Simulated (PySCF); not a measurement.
Gas-phase reaction: CH₂Cl₂ → CH₂Cl + Cl

Energies from PySCF (xtb for GFN2), thermal terms from the rigid-rotor harmonic-oscillator model, ideal gas at 1 bar. † marks an energy on the PBE0/def2-TZVP geometry and frequencies; other levels use their own. MP2 and CCSD(T) freeze the core. 6-31G* has spherical d functions here. Open shells (unrestricted): CH₂Cl (multiplicity 2), Cl (multiplicity 2, electronic degeneracy 6); the rest are closed-shell singlets. GFN2 has no spin-polarisation term. Spin-orbit splitting is ignored; it lowers the true energy and changes the entropy of Cl. B3LYP is the form with VWN-RPA correlation. CH₂Cl: computed as isolated molecules; such fragments, hydroxides, amides, oligomers or adducts are transient or little studied in the gas. MP2 isn't extrapolated to the basis-set limit; its ΔH°(298 K) is 313.9 kJ in def2-SVP and 345.4 kJ in def2-TZVPP. CCSD(T) isn't extrapolated to the basis-set limit; its ΔH°(298 K) is 295.0 kJ in def2-SVP and 318.7 kJ in def2-TZVPP. The harmonic model lacks anharmonicity and excited electronic states, which grow with temperature; levels with a mode under 35 cm⁻¹ are left out. Warning, point group unlike the PBE0 one: CH₂Cl (B3LYP/6-31G*).

```csv
level,"ΔE electronic, kJ","ΔH°(298 K), kJ","ΔS°(298 K), J/K","ΔG°(800 K), kJ"
B3LYP/6-31G*,320,308,153,183
B3LYP/def2-TZVP†,317,305,145,186
CCSD(T)/def2-SVP†,307,295,145,176
GFN2-xTB,378,369,148,248
MP2/def2-SVP†,325,314,145,195
MP2/def2-TZVPP†,357,345,145,227
PBE/def2-SVP,345,335,146,215
PBE/def2-TZVP†,346,335,145,216
PBE0/def2-QZVP†,335,324,145,205
r2SCAN/def2-TZVP†,327,316,145,197
LDA/def2-TZVP†,416,405,145,286
```
ΔH° is lowest at CCSD(T)/def2-SVP† and highest at LDA/def2-TZVP†. No reference value is set beside these.
